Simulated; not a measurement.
The lowest singlet and triplet of AlF (SMILES [F][Al]); geometries from B3LYP-D3(BJ)/def2-TZVP, each state relaxed from the structure named, with no frequency check.
Singlet (charge 0, multiplicity 1):
```xyz
2

F      0.00000     0.00000    -0.98777
Al     0.00000     0.00000     0.68384
```

A positive gap puts the triplet lower; no zero-point energy. R- takes a restricted singlet. U- takes an unrestricted singlet (broken symmetry where lower, unprojected). The triplet is unrestricted in single-reference levels.

Correlated levels freeze the cores.

Codes used: unnamed code (Gaussian orbitals). Values without a source in brackets are computed.

Problem. One of these levels gives -53.83 kcal/mol for the gap E(singlet) − E(triplet), vertical, at the singlet's geometry. Which one is it?
(A) U-HF/cc-pV(Q+d)Z
(B) R-SVWN5/def2-TZVPP
(C) R-wB97M-V/def2-TZVPP
(D) U-MP2/cc-pV(Q+d)Z

Solution. A, U-HF/cc-pV(Q+d)Z. The others give -78.46 (R-SVWN5/def2-TZVPP), -85.80 (R-wB97M-V/def2-TZVPP), -70.89 (U-MP2/cc-pV(Q+d)Z)

The program is a quantum-chemistry and plane-wave code.
